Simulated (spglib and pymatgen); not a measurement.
```cif
data_Cl24Cs8Li4Tl4
_chemical_formula_sum 'Cs8 Li4 Tl4 Cl24'
_space_group_name_H-M_alt 'Fm-3m'
_space_group_IT_number 225
_space_group_name_Hall '-F 4 2 3'
_cell_length_a 10.60209
_cell_length_b 10.60209
_cell_length_c 10.60209
_cell_angle_alpha 90.000
_cell_angle_beta 90.000
_cell_angle_gamma 90.000
loop_
_atom_site_label
_atom_site_type_symbol
_atom_site_symmetry_multiplicity
_atom_site_Wyckoff_symbol
_atom_site_fract_x
_atom_site_fract_y
_atom_site_fract_z
_atom_site_occupancy
Cs1 Cs 8 c 0.25000 0.25000 0.25000 1
Li1 Li 4 b 0.50000 0.50000 0.50000 1
Tl1 Tl 4 a 0.00000 0.00000 0.00000 1
Cl1 Cl 24 e 0.00000 0.00000 0.24908 1
```

Task: List the strongest reflections for neutron radiation (λ = 1.5401 Å).

Result: Simulated powder pattern, neutron, λ = 1.5401 Å (kinematic, ideal powder, no thermal factors, coherent scattering alone; the 30 strongest lines at most, above 1 %, up to 2θ = 90°):

| 2θ (°) | I/Imax (%) | hkl |
|---|---|---|
| 14.45 | 13 | (111) |
| 16.71 | 13 | (200) |
| 27.88 | 9.7 | (311) |
| 29.14 | 100 | (222) |
| 33.78 | 85 | (400) |
| 36.91 | 5.3 | (331) |
| 37.91 | 11 | (420) |
| 44.35 | 6.0 | (511)+(333) |
| 48.52 | 89 | (440) |
| 50.90 | 7.1 | (531) |
| 51.67 | 8.2 | (442)+(600) |
| 56.89 | 2.7 | (533) |
| 57.60 | 90 | (622) |
| 60.43 | 42 | (444) |
| 62.49 | 5.2 | (551)+(711) |
| 63.17 | 4.8 | (640) |
| 67.82 | 6.0 | (731)+(553) |
| 71.05 | 25 | (800) |
| 72.96 | 1.5 | (733) |
| 73.59 | 7.8 | (644)+(820) |
| 77.95 | 4.3 | (751)+(555) |
| 78.57 | 59 | (662) |
| 81.03 | 86 | (840) |
| 82.86 | 5.1 | (753)+(911) |
| 83.47 | 6.8 | (842) |
| 87.71 | 3.7 | (931) |

Structure: Materials Project mp-1112999, relaxed with DFT. Worked out with spglib and pymatgen to 0.01 Å.
